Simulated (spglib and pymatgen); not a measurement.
Simulated powder pattern, Cu Kα, λ = 1.54184 Å (kinematic, ideal powder, no thermal factors, no anomalous dispersion; the 14 strongest lines at most, above 1 %, up to 2θ = 90°):

```csv
2θ (°),I/Imax (%)
29.51,39
30.97,21
32.60,100
32.84,20
34.98,94
40.01,8.1
48.56,18
53.18,8.4
54.09,11
60.25,9.2
60.33,15
61.24,10
62.74,9.3
64.54,15
```

### Question
Pick the candidate that matches the pattern.
A. Er6InCo2, Immm (No. 71), a = 9.3383 Å, b = 9.5049 Å, c = 9.8298 Å, α = β = γ = 90.00°
B. Tm6InCo2, Immm (No. 71), a = 9.2883 Å, b = 9.4165 Å, c = 9.7691 Å, α = β = γ = 90.00°
C. Ho5(In2Pd)2, Pbam (No. 55), a = 8.1157 Å, b = 18.2421 Å, c = 3.6179 Å, α = β = γ = 90.00°
D. Ho8In3Co, P6₃mc (No. 186), a = b = 10.2608 Å, c = 6.9882 Å, α = β = 90.00°, γ = 120.00°

### Answer
D, Ho8In3Co, P6₃mc (No. 186), a = b = 10.2608 Å, c = 6.9882 Å, α = β = 90.00°, γ = 120.00°

Other candidates: Er6InCo2, DFT-relaxed, Materials Project mp-1213258; Ho5(In2Pd)2, DFT-relaxed, Materials Project mp-1191114; Tm6InCo2, DFT-relaxed, Materials Project mp-1208240.

The structure is the DFT-relaxed one (GGA, GGA+U or r2SCAN) of Materials Project entry mp-1192267. (spglib and pymatgen; tolerance 0.01 Å.)
